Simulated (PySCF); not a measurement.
Mo(NH)(F)2(Cl)2 (Cl₂F₂HMoN), SMILES [NH]=[Mo]([F])([F])([Cl])[Cl], multiplicity 1. Atoms are numbered in the order given.

```xyz
7

Mo     0.0000     0.0000     0.1256
N      0.0000     0.0000     1.8216
H      0.0000     0.0000     2.8478
F      1.8192     0.0000    -0.2998
F     -1.8192     0.0000    -0.2998
Cl     0.0000     2.2410    -0.4552
Cl     0.0000    -2.2410    -0.4552
```
Charge 0, spin multiplicity 1.

Coordinates come from a PBE-D3(BJ)/def2-SVP optimisation. The spin state was assumed, not searched. The structure was generated by enumeration; whether it is a known compound was not checked. The def2 effective core potentials stand for the cores of Mo; spin–orbit coupling is left out.

Level of theory: CAM-B3LYP/def2-TZVP in PySCF.

ESP charges are fitted to the potential on shells at 1.4 to 2.0 van der Waals radii. Atomic charges (e):

```tsv
atom	ESP fit	Löwdin
Mo1	1.15	0.38
N2	-0.64	-0.22
H3	0.48	[?]
F4	-0.32	[?]
F5	-0.32	[?]
Cl6	-0.18	[?]
Cl7	-0.18	[?]
```

Q: What belongs in the gaps? (An estimate is asked for; the answer gives what the named calculation found.)

A: 
- H3, Löwdin: 0.19
- F4, Löwdin: -0.24
- F5, Löwdin: -0.24
- Cl6, Löwdin: 0.07
- Cl7, Löwdin: 0.07
